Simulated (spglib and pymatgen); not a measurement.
```cif
data_Ba8Lu4Nb4O24
_chemical_formula_sum 'Ba8 Lu4 Nb4 O24'
_space_group_name_H-M_alt 'Fm-3m'
_space_group_IT_number 225
_space_group_name_Hall '-F 4 2 3'
_cell_length_a 8.40233
_cell_length_b 8.40233
_cell_length_c 8.40233
_cell_angle_alpha 90.000
_cell_angle_beta 90.000
_cell_angle_gamma 90.000
loop_
_atom_site_label
_atom_site_type_symbol
_atom_site_symmetry_multiplicity
_atom_site_Wyckoff_symbol
_atom_site_fract_x
_atom_site_fract_y
_atom_site_fract_z
_atom_site_occupancy
Ba1 Ba 8 c 0.25000 0.25000 0.25000 1
Lu1 Lu 4 b 0.50000 0.50000 0.50000 1
Nb1 Nb 4 a 0.00000 0.00000 0.00000 1
O1 O 24 e 0.00000 0.00000 0.24024 1
```

Problem. What layers does a cut along (111) meet, and what is the surface unit cell?

Solution. Surface mesh 5.941 Å × 5.941 Å, angle 120.0°, area 30.57 Å². The stacking repeats (up to a lateral shift) every 4.851 Å. Layers (atoms within 0.1 Å grouped), per mesh:

| layer | height (Å) | atoms | formal charge | gap to next (Å) |
|---|---|---|---|---|
| 1 | 0.00 | Lu | +3 | 1.25 |
| 2 | 1.25 | Ba O3 | -4 | 1.18 |
| 3 | 2.43 | Nb | +5 | 1.18 |
| 4 | 3.60 | O3 Ba | -4 | 1.25 |

With formal charges Ba +2, Lu +3, Nb +5, O -2: every repeat unit of whole layers carries a dipole, Tasker type III (polar); the ideal cut needs charge compensation.

Coordinates from mp-12644 of the Materials Project (computed, not measured). Analysis: spglib and pymatgen, 0.01 Å.
